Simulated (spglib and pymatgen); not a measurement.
## HoClO structure problem

Given:

```cif
data_Cl2Ho2O2
_chemical_formula_sum 'Ho2 Cl2 O2'
_space_group_name_H-M_alt 'P 1'
_space_group_IT_number 1
_cell_length_a 3.85102
_cell_length_b 3.85102
_cell_length_c 6.69220
_cell_angle_alpha 90.000
_cell_angle_beta 90.000
_cell_angle_gamma 90.000
loop_
_space_group_symop_operation_xyz
  'x, y, z'
loop_
_atom_site_label
_atom_site_type_symbol
_atom_site_fract_x
_atom_site_fract_y
_atom_site_fract_z
_atom_site_occupancy
Ho1 Ho 0.00000 0.50000 0.83399 1
Ho2 Ho 0.50000 0.00000 0.16601 1
Cl1 Cl 0.50000 0.00000 0.63055 1
Cl2 Cl 0.00000 0.50000 0.36945 1
O1 O 0.00000 0.00000 0.00000 1
O2 O 0.50000 0.50000 0.00000 1
```

Question: Reduce this cell to its standard setting and name the space group.

Answer: Tetragonal, point group 4/mmm, Pearson symbol tP6; the primitive cell holds 6 atoms. Sites, in one of the equivalent choices of origin:

Space group P4/nmm, origin choice 1 (No. 129); a = b = 3.851 Å, c = 6.692 Å, α = β = γ = 90.00°

```csv
atom,site,symmetry,x,y,z
Ho,2c,4mm,0.5000,0.0000,0.1660
Cl,2c,4mm,0.0000,0.5000,0.3694
O,2a,-4m2,0.0000,0.0000,0.0000
```

Structure: Materials Project mp-29731, relaxed with DFT. Analysis: spglib and pymatgen, 0.01 Å.
